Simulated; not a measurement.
# B on Ir(111), bridge start, 2x2 cell: work function, bands and core levels, part 2 of 3

Wanted: core-level shifts and unfolded surface bands for B on Ir(111), bridge start, 2x2 cell. Spin–orbit coupling is left out of the bands unless a step names it.

DFT, PBE, plane-wave PAW, scalar-relativistic; PAW set soft_1 (the session's first sound run).

So far, work function, upper face (eV): step 2 (the clean face) 5.48; step 3 (relaxation) 5.15.

## Step 4: Layer-resolved bands, DOS and potential

This is the main run. States are solved along the surface zone's path and weighed by where they lie along the normal, since photoemission sees the top layers. The cell holds 4 small cells, so the bands are unfolded.

input.yaml reads:

```yaml
crystal:
  lattice:
    - [5.4730064864, 0.0, 0.0]
    - [2.7365032432, 4.7397626523, 0.0]
    - [0.0, 0.0, 23.1530366253]
  atoms:
    - { symbol: B, position: [0.1560293382, -0.0001659721, 0.6944340452] }
    - { symbol: B, position: [0.8446940841, 0.3106304148, 0.6745419959] }
    - { symbol: B, position: [0.1557771843, 0.6884642438, 0.6763907467] }
    - { symbol: B, position: [0.8440213176, -0.0001660707, 0.6944259893] }
    - { symbol: Ir, position: [-0.001122483, 0.002326753, 0.6040509221] }
    - { symbol: Ir, position: [0.4981692299, 0.0035328098, 0.6532619] }
    - { symbol: Ir, position: [-0.0012927088, 0.5053502965, 0.6195987781] }
    - { symbol: Ir, position: [0.4959789739, 0.5053337233, 0.6196072173] }
    - { symbol: Ir, position: [0.831460717, 0.3376564278, 0.51349234] }
    - { symbol: Ir, position: [0.3325172812, 0.3355711732, 0.518901784] }
    - { symbol: Ir, position: [0.8294988369, 0.832189778, 0.5148331833] }
    - { symbol: Ir, position: [0.3386765096, 0.8322577984, 0.5148354447] }
    - { symbol: Ir, position: [0.166666667, 0.166666667, 0.420434939] }
    - { symbol: Ir, position: [0.666666667, 0.166666667, 0.420434939] }
    - { symbol: Ir, position: [0.166666667, 0.666666667, 0.420434939] }
    - { symbol: Ir, position: [0.666666667, 0.666666667, 0.420434939] }
    - { symbol: Ir, position: [0.0, 0.0, 0.323931591] }
    - { symbol: Ir, position: [0.5, 0.0, 0.323931591] }
    - { symbol: Ir, position: [0.0, 0.5, 0.323931591] }
    - { symbol: Ir, position: [0.5, 0.5, 0.323931591] }
kpoints:
  mp_grid: { grid: [12, 12, 1] }
scf:
  occupations: { method: fermi_dirac, width: 0.05 }
  n_extra_bands: 17
hamiltonian:
  xc: pbe
  pseudopotentials: { kind: paw, paw: { folder: soft_1 } }
output:
  forces: true
  write_potential: true
  volumetric_format: []
  dos:
    projected:
      site_lists:
        adsorbate: [0, 1, 2, 3]
        layer_1: [4, 5, 6, 7]
        layer_2: [8, 9, 10, 11]
        layer_3: [12, 13, 14, 15]
        other_layers: [16, 17, 18, 19]
    de: 0.05
    e_range: [-30, 12]
    method: { smearing: { sigma: 0.15, scheme: gaussian } }
  eigenstates:
    kpoints:
      - [0.33333333, -0.33333333, 0.0]
      - [0.25, -0.375, 0.0]
      - [0.16666667, -0.41666667, 0.0]
      - [0.08333333, -0.45833333, 0.0]
      - [0.0, 0.5, 0.0]
      - [-0.08333333, 0.45833333, 0.0]
      # [... 29 more points ...]
      - [0.25, 0.5, 0.0]
      - [0.29166667, -0.41666667, 0.0]
    e_range: [-8.0, 4.0]
    unfold:
      supercell_matrix: [[2, 0, 0], [0, 2, 0], [0, 0, 1]]
      layers:
        axis: 3
        edges: [0.151168, 0.434496, 0.434596, 0.569153, 0.569253, 0.867196]
efield:
  axis: 3
  dipole_correction: true
```

Run with:

```console
$ dft run input.yaml --threads 8 --pin off --max-ram 40960MiB --backend cuda --events-out ev --progress --plain --runs-dir out
```

Numbers of over 12 decimals in the logs are rounded to 6 here.

What it wrote:

```text
[...]
Crystal: 20 atoms, lattice volume = 600.607 Å³
Basis set: ecut = 420 eV, 11675 PW (Γ), exchange–correlation on 80×80×320 points (8 copies of the dense FFT grid, shifted against one another)
Bands: 159, of which v1, the nominal top of the filled ones, is band 142 counted from 1 (141 counted from 0)
Symmetry: 1 space group operations
[...]
k-points: 74 of 144 (time reversal used)
[...]
SCF iter   1: F=—  HF=-191609.840550 eV  |F-HF|=—  |Δ(HF+E_count)|=         —  Δρ=4.43e-2  dr2=4.56e1  ethr=3.10e-3  p=-0.000 e·Å  D=-5.18e-8 V/Å  ΔV_dip=0.00 eV  dr2_dipole=1.70e1  V_vac-E_F(+/−)=6.68/6.68 eV  ⟨swp⟩=8.2  Hψ=51188  notcnv=0
[...]
SCF iter   6: F=—  HF=-191604.973924 eV  |F-HF|=—  |Δ(HF+E_count)|=   2.42e-3  Δρ=2.09e-4  dr2=4.34e-4  ethr=9.82e-7  p=0.052 e·Å  D=1.56e-2 V/Å  ΔV_dip=-0.36 eV  dr2_dipole=8.38e-8  V_vac-E_F(+/−)=5.15/5.51 eV  ⟨swp⟩=2.5  Hψ=22038  notcnv=0  defer=35
[...]
SCF iter   9: F=—  HF=-191604.971617 eV  |F-HF|=—  |Δ(HF+E_count)|=   1.66e-3  Δρ=1.15e-5  dr2=1.73e-6  ethr=3.80e-9  p=0.048 e·Å  D=1.44e-2 V/Å  ΔV_dip=-0.33 eV  dr2_dipole=1.60e-7  V_vac-E_F(+/−)=5.14/5.48 eV  ⟨swp⟩=2.9  Hψ=23274  notcnv=0  defer=35
[...]
SCF 1 converged in 11 iterations: F = -191604.971619 eV  dr2 = 2.35e-8
[...]
SCF converged after 11 iterations
[...]
```

Run time: 10 s. Hardware: 1 × NVIDIA GB200 with 8 threads of Arm Neoverse V2, shared host; peak memory 4.7 GiB.

Numbers from this step:

```yaml
free_energy: -191604.9716 eV
energy_at_zero_smearing: -191604.8982 eV
smearing_term_ts: 0.1468 eV
fermi_energy: 7.070 eV
share_of_occupied_states_in_no_projected_shell: 0.0192 of the occupied states in the window
dos_at_the_fermi_level: 17.89 states/eV/cell
work_function_upper_face: 5.144 eV
work_function_lower_face: 5.476 eV
```

A(k,E), total over k along the path and E. Zero: Fermi level.

Ten even steps from '0' (0.20 eV⁻¹) to '9' (7.19 eV⁻¹), each cell a mean:
```
000111100011001110011123110000
001122000111111000011355421100
122223111222222222223554433211
432123422222322221125533343334
332112433233322111245222223233
112222232124543223443211222211
222223333334444333442322232222
443333344354334434433233223234
233333345432222344322222222332
111112345432223444232222232321
433333335566666565533222223234
333332235787777865543333322333
332233444479998544434333333333
333344433555555543333333333333
333444444422222344321111112333
555443443200000123222111222455
444445432100000012221111112344
544322221000000001222111123445
123432111000000002223333333321
111122111100000011112234333100
000111101110001111112333331000
000000100111111110012221100000
```
Columns: k along the path (Å⁻¹) from 0 to 3.62; rows upwards: E (eV) from -7.7 to 1.92.

A(k,E), top over k along the path and E. Zero: Fermi level.

Ten even steps from '_' (0.11 eV⁻¹) to '@' (1.62 eV⁻¹), each cell a mean:
```
::::::--::::::....__....::::..::::......::::::--------::::::
::::::::::....__......::::::::....__......::--====--::::::::
....::::......::::::................::..::==========::::....
::::....::::::::......______............----::....::----::::
::--------::::::::..................::::::::........::::::::
----==++====--::::::::::::::::::::--======--::::::::------::
----------======--::::::::::::------==++==------::----====--
++++++++++======------==++====----==++==----====------====++
==========++++++++++++++****++++++++++--------====------====
--::::::::::--++####**************==----============--------
::........::--++**%%%%%%@@@@%%%%##++================--::::::
::::....::::--==****%%@@@@@@%%####****++====++**++==--::::::
--::::::::--==++++**%%%%%%%%%%##++++++++++++++++++====------
**++++++++++++==++**++++++++++++++==++**++==------++++++****
****++++++++++++================++++++==--::......::==++****
**##%%##**##**++==--..........::--====--::::::::::::--++****
----==++++==--==--::__________::----====--::::::::::--==----
::::::::::::::::..::::..____..::::::::::--::......--++==--::
..::::::::::..____....::::::::..______..::--==--==++--::::..
------==----::..______..::..______________..--**==::......::
..__::----......__________________________..::::::::........
________::::________________________....::::..____..::::____
```
Columns: k along the path (Å⁻¹) from 0 to 3.62; rows upwards: E (eV) from -7.7 to 1.92.

A(k,E), middle over k along the path and E. Zero: Fermi level.

Ten even steps from '_' (0.05 eV⁻¹) to '@' (2.78 eV⁻¹), each cell a mean:
```
________..________________________________........__________
______..::..______________________________::==++--::..______
....::..::::............::::....::::::::--++++==----::::....
==--::....----::..::::..::..::::........==++--::--::::----==
::::..__....--::::::----::::::........--==::......::::..::::
____........::::....::--====::::::::--==::....__........____
............::--::::::--------::::::----..............::::..
----::::::::::----::------------::----::::::::::....::..::--
::::------::------::::........::----::................::::::
............::------::......::::----::............::::::....
........::::::::--==----------==++==--::::::......::::......
....::::::....::==****++++++**##++====----------::..::::....
----::::..::::------**@@@@@@##==--------==--::::--::::::::--
::----------::::::==++======++++--::::--::::::::::::::::::::
::::------------====::::....::--==--::..............::::::::
======----::--==--..__________..::--::..............::--====
--==----==++==::..______________..::::..____________::--==--
##**==--------::__________________..::::....______..::==++##
..--==++--::......________________....::--::::::::----==--::
______..::........______________......::::::------====..____
__________::..__....__________..........--========--..______
____________..____....________....____::::::::::..__________
```
Columns: k along the path (Å⁻¹) from 0 to 3.62; rows upwards: E (eV) from -7.7 to 1.92.

A(k,E), bottom over k along the path and E. Zero: Fermi level.

Values in eV⁻¹, 12 rows by 16 columns, each cell a mean:
```
0.09 0.21 0.61 0.31 0.30 0.41 0.26 0.42 0.32 0.26 0.34 1.05 1.44 0.51 0.14 0.08
0.75 0.85 1.02 0.91 0.56 0.78 1.24 1.04 0.90 0.83 1.11 1.99 1.61 1.39 0.91 0.74
1.08 0.72 0.58 1.45 1.09 1.00 1.47 1.15 0.74 0.90 1.78 1.23 0.93 1.14 1.18 1.13
0.69 0.81 1.01 1.13 1.15 1.33 1.63 1.69 1.16 1.42 1.22 0.96 0.71 0.98 0.80 0.73
0.96 0.92 0.84 0.99 1.64 1.25 0.53 0.72 1.52 1.39 1.10 0.71 0.64 0.68 1.09 0.91
1.42 1.28 1.01 1.24 1.59 1.56 1.62 1.62 1.70 1.79 1.20 0.64 0.57 0.72 0.96 1.40
1.33 1.23 1.32 1.01 1.58 2.38 2.59 2.54 2.07 1.44 1.17 0.98 0.81 0.83 1.08 1.31
0.77 1.06 1.39 1.49 1.20 1.35 1.27 1.29 1.27 0.86 0.79 0.71 0.75 0.77 0.85 0.79
1.62 1.45 1.18 1.17 0.81 0.27 0.14 0.17 0.43 0.83 0.60 0.53 0.52 0.61 1.18 1.57
1.23 1.11 0.96 0.92 0.42 0.10 0.06 0.07 0.14 0.60 0.86 0.70 0.62 0.91 1.06 1.25
0.20 0.44 0.72 0.54 0.73 0.32 0.08 0.11 0.60 0.75 0.85 1.00 1.07 1.03 0.79 0.22
0.05 0.06 0.14 0.34 0.35 0.75 0.75 0.79 0.58 0.33 0.56 0.79 0.84 0.55 0.10 0.05
```
Columns: k along the path (Å⁻¹) from 0 to 3.62; rows upwards: E (eV) from -7.7 to 1.92.

Peaks of A(k,E) at the labelled points: for each region the eleven nearest the zero at most, each over 6 % of that point's highest, and the highest may be left out; weight and spread sum the levels within three half widths or 0.3 eV, so near peaks share levels. Peaks of the spectral function, the first 40 of 116 rows:

```tsv
point	weight on	E (eV)	A (1/eV)	weight near the peak	rms spread of levels (eV)
K	total	-3.92	2.784	2.716	0.252
K	total	-3.62	3.612	2.317	0.183
K	total	-2.84	5.106	2.528	0.096
K	total	-2.32	1.549	0.911	0.272
K	total	-1.32	4.136	2.795	0.168
K	total	-0.66	1.328	0.729	0.246
K	total	0.12	3.576	3.229	0.225
K	total	0.46	3.509	3.167	0.202
K	total	1.22	0.827	0.241	0
K	total	1.86	0.859	0.604	0.22
K	top	-2.9	0.467	0.351	0.267
K	top	-2.74	0.465	0.417	0.285
K	top	-1.86	0.968	0.697	0.211
K	top	-1.32	0.988	0.734	0.221
K	top	-0.66	0.686	0.525	0.254
K	top	-0.22	0.595	0.509	0.294
K	top	0.26	0.547	0.499	0.247
K	top	0.6	0.601	0.394	0.178
K	top	1.22	0.565	0.215	0
K	top	1.86	0.719	0.543	0.219
K	middle	-5.76	2.843	1.696	0.123
K	middle	-4.82	1.526	1.066	0.221
K	middle	-4.4	0.794	0.951	0.308
K	middle	-3.62	1.436	0.908	0.177
K	middle	-2.92	0.464	0.31	0.265
K	middle	-2.3	0.451	0.283	0.251
K	middle	-1.42	1.331	0.985	0.198
K	middle	0.48	1.348	1.078	0.186
K	bottom	-5.72	1.918	1.127	0.12
K	bottom	-5.06	1.964	1.611	0.172
K	bottom	-4.82	2.266	1.64	0.18
K	bottom	-3.62	1.37	0.649	0.132
K	bottom	-2.84	4.209	2.011	0.05
K	bottom	-1.3	1.906	1.19	0.131
K	bottom	0.1	2.127	1.534	0.174
K	bottom	0.44	1.687	1.616	0.183
Γ	total	-6.58	0.97	0.636	0.201
Γ	total	-6.2	0.643	0.553	0.185
Γ	total	-4.16	3.069	2.551	0.224
Γ	total	-3.64	8.693	5.543	0.155
```

The DOS has structure finer than the step of the table below, so its rows give means over 0.5 eV, whole bins alone (the curve runs from -15.0 to 1.62 eV). Peaks (eV: height): total -6.08: 20.0, -2.88: 27.0, -1.18: 23.2, 0.62: 22.1; Ir 5d -6.08: 16.3, -2.88: 23.6, -1.18: 20.8, 0.62: 20.3; Ir 6s -12.88: 0.562, -6.88: 3.63, -3.17: 1.33; B 2p -12.88: 1.67, -3.98: 1.65, -2.88: 1.33, -1.88: 1.33; Ir 6p* -2.77: 0.745, -1.07: 0.653, -0.47: 0.601.

* holds the states left over by the projection beside any projected weight of its own. DOS against E, zero at the Fermi level; means over each step; values in states/eV/cell:

```tsv
E (eV)	total	Ir 5d	Ir 6s	B 2p	Ir 6p*	B 2s
-14.0	0	0	0	0	0	0
-13.5	0.0433	0.00272	0.00730	0.0109	3.8e-4	0.0219
-13.0	3.06	0.204	0.356	0.925	0.0327	1.52
-12.5	0.901	0.0613	0.0806	0.297	0.0106	0.447
-12.0	0	0	0	2.1e-6	0	3.0e-6
-11.5	0	0	0	0	0	0
-11.0	0	0	0	0	0	0
-10.5	0.0232	4.0e-4	0.0215	7.0e-4	2.1e-4	4.2e-4
-10.0	1.31	0.148	0.747	0.201	0.0177	0.198
-9.5	3.15	0.615	1.06	0.706	0.0513	0.724
-9.0	2.13	0.401	1.05	0.333	0.0360	0.309
-8.5	2.52	0.492	1.40	0.405	0.0451	0.176
-8.0	4.35	1.25	2.01	0.698	0.0773	0.319
-7.5	7.41	3.36	2.82	0.757	0.115	0.358
-7.0	12.1	7.65	3.46	0.589	0.161	0.284
-6.5	15.2	11.6	2.72	0.567	0.192	0.179
-6.0	18.9	15.4	2.22	0.863	0.254	0.197
-5.5	14.8	12.3	1.17	0.928	0.249	0.177
-5.0	18.6	16.1	0.766	1.19	0.410	0.162
-4.5	20.2	17.2	0.937	1.31	0.462	0.230
-4.0	23.6	20.0	1.08	1.57	0.553	0.330
-3.5	25.9	22.6	1.21	1.24	0.625	0.253
-3.0	26.6	23.2	1.19	1.21	0.695	0.261
-2.5	21.5	18.3	1.20	1.09	0.690	0.201
-2.0	19.9	16.9	0.960	1.23	0.625	0.177
-1.5	21.5	18.6	0.908	1.20	0.608	0.178
-1.0	20.8	18.6	0.857	0.674	0.594	0.116
-0.5	18.4	16.6	0.668	0.509	0.563	0.110
0.0	18.3	16.5	0.752	0.443	0.474	0.0817
0.5	20.7	18.9	0.778	0.478	0.382	0.106
1.0	17.0	14.9	0.863	0.664	0.403	0.212
```

This run's widths, added to any smearing of the DOS itself: Gaussian 0.2 eV, Lorentzian 0.2 eV plus 0.03 an eV of depth. The intensity by binding energy, zero at the Fermi level; values in % of the maximum within 13 eV:

```tsv
binding energy (eV)	21.2 eV	40.8 eV	150 eV	1486.7 eV	5950 eV
-1	2.75	2.75	2.72	2.77	2.76
0	35.9	33.9	33.4	38.0	38.3
1	81.5	82.5	78.5	82.7	82.2
2	83.3	86.2	83.1	80.2	79.1
3	97.5	93.8	95.5	98.9	99.3
4	96.8	99.4	99.4	92.1	90.2
5	75.5	76.1	75.5	72.7	71.6
6	62.0	56.3	62.4	63.6	65.0
7	35.3	31.3	41.8	35.9	38.4
8	14.9	15.8	25.4	11.6	12.8
9	7.89	8.97	19.1	5.25	5.90
10	4.42	5.03	12.3	2.80	3.23
11	1.12	1.39	3.01	0.964	1.02
12	-	1.70	5.69	0.787	0.778
13	-	7.14	31.5	1.72	1.53
14	-	0.975	3.32	0.453	0.444
```

Maxima picked by a test of local sharpness, so broad peaks and shoulders can be missing; peaks within 0.45 eV of a curve's cut are left out. Valence peaks, by row:

```tsv
photon energy (eV)	binding energy (eV)	height (% of the maximum within 13 eV)	main shell	its share (%)
21.2	9.35	9.441	Ir 5d	52.37
21.2	5.9	62.44	Ir 5d	91.06
21.2	3.45	100	Ir 5d	92.17
21.2	1.65	87.63	Ir 5d	91.54
40.8	12.85	7.885	B 2s	53.43
40.8	9.35	10.99	Ir 5d	62.53
40.8	3.9	100	Ir 5d	93.99
40.8	1.7	90.79	Ir 5d	94.71
150	12.85	34.67	B 2s	87.15
150	9.4	26.17	B 2s	66.16
150	3.9	100	Ir 5d	82.24
150	1.7	87.28	Ir 5d	85.35
1487	6	63.7	Ir 5d	97.53
1487	3.25	100	Ir 5d	98.89
1487	1.2	86.52	Ir 5d	99.08
5950	6	65.14	Ir 5d	94.3
5950	3.15	100	Ir 5d	97.56
5950	1.2	85.99	Ir 5d	97.89
```

The planar mean, electrostatic potential oscillates, so the rows of the table below give means over windows of 1 Å about each position, cut where the curve ends. Its maxima inside the range that stand out by 2 % of the span (Å: eV): 8.5: -1.62, 10.9: -2.04, 13.0: -1.03. Its minima: 7.5: -24.7, 9.7: -25.2, 11.9: -24.8, 14.3: -18.9.

From the Fermi level. Planar mean, electrostatic potential against z; means over each step:

```tsv
z (Å)	planar mean, electrostatic potential (eV)
0	5.32
1	5.42
2	5.48
3	5.48
4	5.47
5	5.36
6	3.62
7	-13.9
8	-14.4
9	-9.68
10	-19.5
11	-6.74
12	-21.3
13	-4.26
14	-14.5
15	-13.7
16	-6.47
17	3.33
18	5.05
19	5.14
20	5.14
21	5.14
22	5.15
23	5.22
```

Shapes are the site's partial DOS without matrix elements, which overweights lines from ligand s bands. Intensity against emission energy less the core level's binding energy, zero at the Fermi level; read off at these points; values in % of the unpolarised maximum:

```tsv
emission energy less the core level's binding energy (eV)	B K	B K, E along x	B K, E along y	B K, E along z	Ir L-beta5
-14.50	1.52	1.88	1.96	0.716	8.68
-14.00	3.07	3.89	3.96	1.35	9.56
-13.50	10.6	13.8	13.6	4.42	10.6
-13.00	34.4	45.3	44.5	13.6	11.8
-12.88	37.3	49.1	48.2	14.5	12.1
-12.50	23.5	31.0	30.6	9.03	13.1
-12.00	5.99	7.50	7.93	2.54	14.8
-11.50	2.96	3.19	4.18	1.50	16.7
-11.00	2.79	2.33	4.42	1.61	19.0
-10.50	4.88	2.56	9.09	2.99	21.8
-10.00	17.2	4.74	36.6	10.1	25.1
-9.50	35.1	8.96	78.0	18.3	29.1
-9.38	35.8	9.74	79.3	18.5	30.2
-9.00	28.0	13.0	54.0	17.0	33.9
-8.50	30.4	36.8	29.6	24.7	39.5
-8.00	43.9	68.2	26.8	36.8	46.0
-7.58	48.0	74.8	26.9	42.3	52.0
-7.50	47.7	74.2	27.0	42.0	53.1
-7.00	41.8	58.7	29.9	36.9	60.8
-6.50	42.5	49.5	41.2	36.9	68.5
-6.00	56.0	54.3	68.6	45.1	76.1
-5.50	64.6	51.2	95.7	46.8	83.0
-5.08	75.4	58.9	110	57.0	88.2
-5.00	77.5	62.6	110	60.3	89.1
-4.50	89.1	89.8	94.9	82.6	94.1
-4.08	99.9	117	87.7	94.7	97.2
-4.00	99.6	120	84.7	93.8	97.7
-3.78	95.0	123	73.3	88.4	98.8
-3.50	86.1	115	58.9	84.7	99.7
-3.00	81.5	72.4	48.8	123	99.8
-2.88	81.8	65.9	50.2	129	99.6
-2.50	77.2	65.0	60.0	107	98.1
-2.00	82.4	94.6	70.5	82.1	94.5
-1.68	83.2	107	73.6	69.1	91.4
-1.50	78.3	104	69.5	61.2	89.3
-1.00	49.8	66.2	39.7	43.5	82.4
-0.50	35.7	41.7	28.4	36.7	74.3
0.00	17.3	16.9	12.4	18.7	65.4
0.50	2.11	2.15	1.65	2.07	56.5
1.00	0.990	1.10	0.874	0.967	48.1
```

(Continued in part 3 of 3.)

[Logs are printed without paths, hosts, clocks, repeated set-up lines and the standing remarks that a program may print on its own settings, such as how far it seeks lower states.]

[Hosts, paths, dates, database ids (printed as entryN), source tags and the programs' standing remarks are cut or masked in the printed files.]

[Maps of the electrostatic potential energy from the program leave out the sawtooth potential of an applied field or a dipole correction, so their vacuum need not be flat; work functions include it.]
